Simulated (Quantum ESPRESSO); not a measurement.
```
BiKRb2F6
1.0
    0.00000     4.81468     4.81468
    4.81468     0.00000     4.81468
    4.81468     4.81468     0.00000
K Rb Bi F
1 2 1 6
Direct
  0.50000   0.50000   0.50000
  0.75000   0.75000   0.75000
  0.25000   0.25000   0.25000
  0.00000   0.00000   0.00000
  0.23568   0.76432   0.76432
  0.76432   0.23568   0.23568
  0.76432   0.23568   0.76432
  0.23568   0.76432   0.23568
  0.76432   0.76432   0.23568
  0.23568   0.23568   0.76432
```
Geometry: a computed entry of the Materials Project; it was not checked against measured cells. It is KRb2BiF6 in Fm-3m; whether this form has been observed was not checked. Stability against distortions was not tested.

A lattice sum over point charges, one formal value an element (K +1, Rb +1, Bi +3, F -1), with no Sternheimer factor, costs far less than a self-consistent run. Taken along the main axis of each site's self-consistent tensor, it gives:

```tsv
site	V along that axis, point charges (a.u.)
F (atoms 5, 6, 7, 8, 9, 10)	0.066
```

Q: How do the values of PBE PAW (JTH datasets; density from pw.x of a modified build of Quantum ESPRESSO, gradients reconstructed from it by a script) compare?

A: 
| site | Vzz, PAW (a.u.) | PAW over point charges |
|---|---|---|
| F | 0.381 | 5.8 |
  Cores are frozen. Against all-electron runs on small test molecules, this scheme's |Vzz| missed by −6 to +4 % (−29 % in KF) on F.
